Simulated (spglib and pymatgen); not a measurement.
# CaNiGe: one structure

A powder of CaNiGe is tetragonal.

Simulated powder pattern, Cu Kα1, λ = 1.54056 Å (kinematic, ideal powder, no thermal factors, no anomalous dispersion; the 18 strongest lines at most, above 1 %, up to 2θ = 90°):

| 2θ (°) | I/Imax (%) |
|---|---|
| 13.33 | 100 |
| 25.27 | 14 |
| 30.40 | 13 |
| 33.33 | 21 |
| 34.56 | 52 |
| 41.00 | 85 |
| 43.53 | 58 |
| 45.73 | 18 |
| 51.68 | 19 |
| 56.74 | 23 |
| 59.98 | 17 |
| 63.26 | 18 |
| 64.43 | 6.1 |
| 64.98 | 6.0 |
| 74.13 | 5.0 |
| 76.98 | 16 |
| 78.19 | 23 |
| 85.99 | 8.5 |

Question: Index the lines and give the lattice centring and cell parameters.

Answer: Centring P, a = 4.154 Å, b = 4.154 Å, c = 6.638 Å, α = 90.00°, β = 90.00°, γ = 90.00°. Lines: 13.33° (001), 25.27° (101), 30.40° (110), 33.33° (111), 34.56° (102), 41.00° (112), 43.53° (200), 45.73° (201), 51.68° (113), 56.74° (212), 59.98° (104), 63.26° (220), 64.43° (114), 64.98° (221), 74.13° (302), 76.98° (214), 78.19° (312), 85.99° (313). The structure behind the pattern has space group P4/nmm, origin choice 1 (No. 129); the lines alone need not fix it.

Structure: Materials Project mp-1077470, relaxed with DFT. Worked out with spglib and pymatgen to 0.01 Å.
